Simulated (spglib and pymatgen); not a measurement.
```
CELL_PARAMETERS angstrom
      7.11398     0.00000     0.00000
     -3.55699     6.16089     0.00000
      0.00000     0.00000     4.82637
ATOMIC_POSITIONS crystal
  V  0.00000 0.75565 0.24722
  V  0.00000 0.24435 0.75278
  V  0.24435 0.24435 0.24722
  V  0.75565 0.75565 0.75278
  V  0.75565 0.00000 0.24722
  V  0.24435 0.00000 0.75278
  V  0.33333 0.66667 0.50000
  V  0.66667 0.33333 0.50000
  V  0.66667 0.33333 0.00000
  V  0.33333 0.66667 0.00000
  Si 0.00000 0.39825 0.24692
  Si 0.00000 0.60175 0.75308
  Si 0.60175 0.60175 0.24692
  Si 0.39825 0.39825 0.75308
  Si 0.39825 0.00000 0.24692
  Si 0.60175 0.00000 0.75308
  B  0.00000 0.00000 0.50000
```

Give the reciprocal lattice vectors (with 2π) and the volume of the Brillouin zone.

rows in 1/Å:
```
0.8832  0.5099  0.0000
0.0000  1.0199  0.0000
0.0000  0.0000  1.3018
```

Zone volume 1.173 Å⁻³.

Reduce the Γ-centred 6×6×7 Monkhorst–Pack mesh by symmetry and time reversal: how many points are left?

37 of 252.

The structure is the DFT-relaxed one (GGA, GGA+U or r2SCAN) of Materials Project entry mp-1216643. By spglib and pymatgen, symprec 0.01 Å.
